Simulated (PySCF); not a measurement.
Gas-phase reaction: AlH3 ⇌ AlH + H2

Energies from PySCF, thermal terms from the rigid-rotor harmonic-oscillator model, ideal gas at 1 bar. † marks an energy on the PBE0/def2-TZVP geometry and frequencies; other levels use their own. MP2 and CCSD(T) freeze the core. All species are closed-shell singlets. AlH3: computed as isolated molecules; such fragments, hydroxides, amides, oligomers or adducts are transient or little studied in the gas. MP2 isn't extrapolated to the basis-set limit. CCSD(T) isn't extrapolated to the basis-set limit.

MP2/def2-SVP† gives ΔH°(298 K) = 136 kJ.

Problem. What do CCSD(T)/def2-SVP†, LDA/def2-TZVP†, PBE0/def2-TZVP give?

Solution. CCSD(T)/def2-SVP†: 121 kJ; LDA/def2-TZVP†: 138 kJ; PBE0/def2-TZVP: 127 kJ. For scale, ΔH°(298 K) is 136 kJ at this level, 121 kJ at ωB97M-V/def2-TZVP†, and runs from 106 to 301 kJ over the 20 levels computed.
